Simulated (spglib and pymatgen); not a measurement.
Here is the system:

```
CELL_PARAMETERS angstrom
      7.36037     0.00000     0.00000
     -2.51780     8.76330     0.00000
     -1.10486    -3.30045     8.45789
ATOMIC_POSITIONS crystal
  Tb 0.12280 0.04540 0.75500
  Tb 0.87720 0.95460 0.24500
  Tb 0.97160 0.29670 0.09200
  Tb 0.02840 0.70330 0.90800
  Tb 0.37120 0.14120 0.18550
  Tb 0.62880 0.85880 0.81450
  Ru 0.00000 0.00000 0.00000
  Br 0.54760 0.18070 0.91420
  Br 0.45240 0.81930 0.08580
  Br 0.35840 0.46080 0.27640
  Br 0.64160 0.53920 0.72360
  Br 0.25760 0.08590 0.46120
  Br 0.74240 0.91410 0.53880
  Br 0.79720 0.26330 0.35490
  Br 0.20280 0.73670 0.64510
  Br 0.08930 0.37130 0.82440
  Br 0.91070 0.62870 0.17560
```

Task: Find the space group, the conventional cell and the occupied Wyckoff positions.

Result: Triclinic, point group -1, Pearson symbol aP17; the primitive cell holds 17 atoms. Sites, in one of the equivalent choices of origin:

Space group P-1 (No. 2); a = 7.3604 Å, b = 9.1178 Å, c = 9.1460 Å, α = 108.27°, β = 96.94°, γ = 106.03°

| atom | site | symmetry | x | y | z |
|---|---|---|---|---|---|
| Tb | 2i | 1 | 0.1228 | 0.0454 | 0.7550 |
| Tb | 2i | 1 | 0.9716 | 0.2967 | 0.0920 |
| Tb | 2i | 1 | 0.3712 | 0.1412 | 0.1855 |
| Ru | 1a | -1 | 0.0000 | 0.0000 | 0.0000 |
| Br | 2i | 1 | 0.4524 | 0.8193 | 0.0858 |
| Br | 2i | 1 | 0.3584 | 0.4608 | 0.2764 |
| Br | 2i | 1 | 0.2576 | 0.0859 | 0.4612 |
| Br | 2i | 1 | 0.7972 | 0.2633 | 0.3549 |
| Br | 2i | 1 | 0.0893 | 0.3713 | 0.8244 |

Structure: Materials Project mp-1188684, relaxed with DFT. By spglib and pymatgen, symprec 0.01 Å.
